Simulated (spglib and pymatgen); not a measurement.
```cif
data_Na9O15Os3
_chemical_formula_sum 'Na9 Os3 O15'
_space_group_name_H-M_alt 'P3121'
_space_group_IT_number 152
_space_group_name_Hall 'P 31 2"'
_cell_length_a 5.50455
_cell_length_b 5.50455
_cell_length_c 13.36012
_cell_angle_alpha 90.000
_cell_angle_beta 90.000
_cell_angle_gamma 120.000
loop_
_atom_site_label
_atom_site_type_symbol
_atom_site_symmetry_multiplicity
_atom_site_Wyckoff_symbol
_atom_site_fract_x
_atom_site_fract_y
_atom_site_fract_z
_atom_site_occupancy
Na1 Na 6 c 0.09368 0.38363 0.41903 1
Na2 Na 3 b 0.72752 0.72752 0.50000 1
Os1 Os 3 a 0.60993 0.60993 0.00000 1
O1 O 6 c 0.16841 0.65796 0.26840 1
O2 O 3 a 0.28883 0.28883 0.00000 1
O3 O 6 c 0.32291 0.16265 0.22552 1
```

Question: Compute the powder pattern for Ag Kα radiation (λ = 0.560885 Å).

Answer: Simulated powder pattern, Ag Kα, λ = 0.560885 Å (kinematic, ideal powder, no thermal factors, no anomalous dispersion; the 30 strongest lines at most, above 1 %, up to 2θ = 30°):

```
2θ (°)  d (Å)  I/Imax (%)                    hkl
------  -----  ----------  ---------------------
7.16    4.490         100  (1 0 -1 1)+(0 1 -1 1)
7.22    4.453          32                 (0003)
8.29    3.880          73  (0 1 -1 2)+(1 0 -1 2)
11.70   2.752          45             (1 1 -2 0)
11.77   2.735          49  (1 0 -1 4)+(0 1 -1 4)
11.94   2.696          12             (1 1 -2 1)
12.65   2.545         7.4             (1 1 -2 2)
13.73   2.346          15  (0 2 -2 1)+(2 0 -2 1)
13.76   2.341          23             (1 1 -2 3)
13.82   2.331          22  (0 1 -1 5)+(1 0 -1 5)
14.35   2.245         8.7  (2 0 -2 2)+(0 2 -2 2)
15.34   2.101          12  (0 2 -2 3)+(2 0 -2 3)
16.62   1.940          25  (0 2 -2 4)+(2 0 -2 4)
18.07   1.786          15  (2 1 -3 1)+(1 2 -3 1)
18.14   1.779         7.6  (2 0 -2 5)+(0 2 -2 5)
18.21   1.772         8.3  (1 0 -1 7)+(0 1 -1 7)
18.55   1.740          16  (1 2 -3 2)+(2 1 -3 2)
18.65   1.731          13             (1 1 -2 6)
19.33   1.670          11  (2 1 -3 3)+(1 2 -3 3)
20.37   1.586          21  (2 1 -3 4)+(1 2 -3 4)
20.48   1.578         9.3  (3 0 -3 1)+(0 3 -3 1)
20.50   1.576          15  (0 1 -1 8)+(1 0 -1 8)
21.64   1.494          15  (1 2 -3 5)+(2 1 -3 5)
23.64   1.369         6.4             (2 2 -4 1)
23.66   1.368         8.0  (2 0 -2 8)+(0 2 -2 8)
24.72   1.310         7.4  (2 1 -3 7)+(1 2 -3 7)
24.79   1.307         6.7             (1 1 -2 9)
25.57   1.267          11  (1 3 -4 3)+(3 1 -4 3)
26.47   1.225         7.1  (1 2 -3 8)+(2 1 -3 8)
28.56   1.137         7.4  (3 1 -4 6)+(1 3 -4 6)
```

Structure: Materials Project mp-555476, relaxed with DFT. (spglib and pymatgen; tolerance 0.01 Å.)
